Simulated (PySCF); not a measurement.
C₂HF₄, SMILES F[C](F)C(F)F (connectivity only; charge and spin as stated), charge +1, multiplicity 1. Heavy atoms are numbered as in [F:1][C:2]([F:3])[CH:4]([F:5])[F:6]. Hydrogens are named by the atom that carries them.

Coordinates come from a B3LYP-D3(BJ)/def2-SVP optimisation. The spin state was assumed, not searched. The isomer is the one that the SMILES or the coordinates give; other isomers of the formula were not compared. One conformer was computed; it need not be the lowest.

Computed with PBE0/pcSseg-1 (PySCF).

GIAO shieldings, no solvent; atoms alike by connectivity are averaged. δ = σ(ref) − σ: ¹⁹F against CFCl3 (σ = 167.2 ppm); ¹³C against TMS (σ = 186.3 ppm); ¹H against TMS (σ = 31.56 ppm), references at their B3LYP-D3(BJ)/def2-TZVP geometries, non-relativistic.

| nucleus | atoms | count | δ (ppm) |
|---|---|---|---|
| ¹⁹F | F1 | 2 | 143.0 |
| ¹⁹F | F5 | 2 | -140.7 |
| ¹³C | C2 | 1 | 216.3 |
| ¹³C | C4 (CH) | 1 | 116.2 |
| ¹H | H on C4 | 1 | 7.47 |
